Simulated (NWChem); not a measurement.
System: CH₆BClSi; SMILES B(Cl)(C)[SiH3]

Computed with NWChem. Structure relaxed at the PBE-D3(BJ)/def2-SVP level. Ions are spin-unrestricted doublets at the neutral geometry; other ion states weren't tried. Functional: LC-ωPBE (HJS hole) with def2-SVP; rows give the range parameter ω in 1/bohr.

For range parameter (1/bohr) 0.50:

```yaml
vertical ionisation energy, ΔSCF (eV): 10.46
"−ε(HOMO) (eV)": 10.93
```

### Question
What are these values for range parameter (1/bohr) 0.20?

### Answer
* **vertical ionisation energy, ΔSCF (eV)**: 9.80
* **−ε(HOMO) (eV)**: 9.12
